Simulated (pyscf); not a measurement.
A first-order saddle from PySCF, ωB97X-D3(BJ)/def2-SVP:

```xyz
4

Al     0.4680     1.3184     0.5546
F     -0.0653     0.1273    -0.8705
F      0.5286    -0.5313     1.1065
H      0.1714    -0.5836     0.0073
```
Charge 0, spin multiplicity 1.

Surface: singlet, charge 0. Lowest wavenumbers (cm⁻¹): 471i, 481, 678, 1070, 1111.

Name the species on either side of this saddle.

`[F][Al]` [singlet] + `[FH]` ⇌ `[F][Al]` [singlet] + `[FH]`, a four-centre exchange read from left to right: Al–F, F–H broken and Al–F, F–H formed. At CCSD(T)/def2-TZVPP + ΔMP2(QZVPP) it lies +3.2 kcal/mol from the left side and +3.2 kcal/mol from the right (each side as separated species at their lowest minima found). On the reactant side the descent ends in a complex, 6.6 kcal/mol under the separated species and 7.3 kcal/mol under the saddle at ωB97X-D3(BJ)/def2-TZVP. On the product side the descent ends in a complex, 6.6 kcal/mol under the separated species and 7.3 kcal/mol under the saddle at ωB97X-D3(BJ)/def2-TZVP. At ωB97X-D3(BJ) the barrier from the zero used here is 0.7 kcal/mol. One saddle was located; it need not be the lowest between these sides. The CCSD(T) − MP2 part came from the unnamed code, without density fitting, on the same reference.
